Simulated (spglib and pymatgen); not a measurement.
A powder of SrAl₂(SiO₄)₂ is trigonal.

Simulated powder pattern, Cu Kα, λ = 1.54184 Å (kinematic, ideal powder, no thermal factors, no anomalous dispersion; the 18 strongest lines at most, above 1 %, up to 2θ = 90°):

```json
[
 {"2θ (°)": "11.47", "I/Imax (%)": "21"},
 {"2θ (°)": "22.73", "I/Imax (%)": "100"},
 {"2θ (°)": "30.41", "I/Imax (%)": "75"},
 {"2θ (°)": "34.22", "I/Imax (%)": "50"},
 {"2θ (°)": "38.56", "I/Imax (%)": "7.9"},
 {"2θ (°)": "40.31", "I/Imax (%)": "13"},
 {"2θ (°)": "41.48", "I/Imax (%)": "28"},
 {"2θ (°)": "47.12", "I/Imax (%)": "8.8"},
 {"2θ (°)": "49.68", "I/Imax (%)": "23"},
 {"2θ (°)": "54.83", "I/Imax (%)": "18"},
 {"2θ (°)": "58.93", "I/Imax (%)": "19"},
 {"2θ (°)": "59.52", "I/Imax (%)": "16"},
 {"2θ (°)": "61.28", "I/Imax (%)": "17"},
 {"2θ (°)": "63.71", "I/Imax (%)": "8.0"},
 {"2θ (°)": "74.35", "I/Imax (%)": "10"},
 {"2θ (°)": "80.23", "I/Imax (%)": "11"},
 {"2θ (°)": "80.74", "I/Imax (%)": "8.3"},
 {"2θ (°)": "84.45", "I/Imax (%)": "8.4"}
]
```

What lattice and cell parameters give these lines?

Centring P, a = b = 5.240 Å, c = 15.429 Å, α = β = 90.00°, γ = 120.00°. Lines: 11.47° (0002), 22.73° (0 1 -1 2)+(1 0 -1 2), 30.41° (0 1 -1 4)+(1 0 -1 4), 34.22° (1 1 -2 0), 38.56° (1 1 -2 3), 40.31° (1 0 -1 6)+(0 1 -1 6), 41.48° (2 0 -2 2)+(0 2 -2 2), 47.12° (0008), 49.68° (1 1 -2 6), 54.83° (2 1 -3 2)+(1 2 -3 2), 58.93° (2 1 -3 4)+(1 2 -3 4), 59.52° (1 1 -2 8), 61.28° (3 0 -3 0), 63.71° (0 1 -1 10)+(1 0 -1 10), 74.35° (2 0 -2 10)+(0 2 -2 10), 80.23° (3 1 -4 4)+(1 3 -4 4), 80.74° (3 0 -3 8)+(0 3 -3 8), 84.45° (1 2 -3 10)+(2 1 -3 10). The structure behind the pattern has space group P-3c1 (No. 165); the lines alone need not fix it.

Coordinates from mp-1218484 of the Materials Project (computed, not measured). Worked out with spglib and pymatgen to 0.01 Å.
